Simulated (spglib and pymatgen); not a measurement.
Space group I4/mmm (No. 139); a = b = 3.8050 Å, c = 23.0526 Å, α = β = γ = 90.00°

| atom | site | symmetry | x | y | z |
|---|---|---|---|---|---|
| Tb | 4e | 4mm | 0.0000 | 0.0000 | 0.1666 |
| Ti | 4e | 4mm | 0.0000 | 0.0000 | 0.4213 |
| S | 4e | 4mm | 0.0000 | 0.0000 | 0.2949 |
| O | 8g | 2mm. | 0.0000 | 0.5000 | 0.0994 |
| O | 2b | 4/mmm | 0.0000 | 0.0000 | 0.5000 |

**Question.** How many optical modes are there at Γ, of which symmetry, and which show in IR and Raman spectra?

**Answer.** Point group 4/mmm, 11 atoms in the primitive cell, 33 modes. Γ = 4A1g + B1g + 5Eg + 5A2u + B2u + 6Eu. Acoustic: A2u + Eu. IR active: 4A2u + 5Eu. Raman active: 4A1g + B1g + 5Eg. Silent: B2u. (Labels as in phonopy's character tables, standard setting.)

The structure is the DFT-relaxed one (GGA, GGA+U or r2SCAN) of Materials Project entry mp-10960. By spglib and pymatgen, symprec 0.01 Å.
